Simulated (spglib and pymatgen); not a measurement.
# Pr2TiO5: a form to analyse

Space group Pnma (No. 62); a = 10.868 Å, b = 3.875 Å, c = 11.499 Å, α = β = γ = 90.00°

```
atom  site  symmetry       x       y       z
----  ----  --------  ------  ------  ------
Pr      4c       .m.  0.1375  0.2500  0.0572
Pr      4c       .m.  0.1021  0.2500  0.7184
Ti      4c       .m.  0.1865  0.2500  0.3744
O       4c       .m.  0.2235  0.2500  0.5346
O       4c       .m.  0.0094  0.7500  0.1033
O       4c       .m.  0.2372  0.7500  0.3772
O       4c       .m.  0.0272  0.2500  0.3379
O       4c       .m.  0.2712  0.2500  0.2294
```

Which lines does a powder of this crystal give with Cu Kα radiation (λ = 1.54184 Å)?

Simulated powder pattern, Cu Kα, λ = 1.54184 Å (kinematic, ideal powder, no thermal factors, no anomalous dispersion; the 30 strongest lines at most, above 1 %, up to 2θ = 90°):

| 2θ (°) | I/Imax (%) | hkl |
|---|---|---|
| 11.20 | 22 | (101) |
| 17.45 | 7.8 | (102) |
| 18.05 | 9.3 | (201) |
| 24.63 | 25 | (103) |
| 25.60 | 5.9 | (111) |
| 28.28 | 100 | (210) |
| 28.50 | 71 | (203) |
| 29.13 | 14 | (302) |
| 29.35 | 8.8 | (211) |
| 32.86 | 34 | (013) |
| 32.97 | 11 | (400) |
| 33.90 | 7.2 | (401) |
| 33.91 | 13 | (113) |
| 34.05 | 7.2 | (303) |
| 37.41 | 7.6 | (312) |
| 40.08 | 6.4 | (105) |
| 41.46 | 13 | (313) |
| 43.62 | 9.9 | (412) |
| 46.89 | 21 | (020) |
| 47.24 | 34 | (413) |
| 48.22 | 15 | (106) |
| 48.68 | 6.0 | (511) |
| 50.70 | 8.6 | (512) |
| 52.73 | 6.1 | (315) |
| 54.04 | 15 | (116) |
| 55.79 | 21 | (223) |
| 56.16 | 12 | (322)+(216) |
| 56.66 | 6.5 | (611) |
| 59.56 | 7.6 | (316) |
| 69.53 | 9.0 | (126) |

Structure: Materials Project mp-1195324, relaxed with DFT. Analysis: spglib and pymatgen, 0.01 Å.
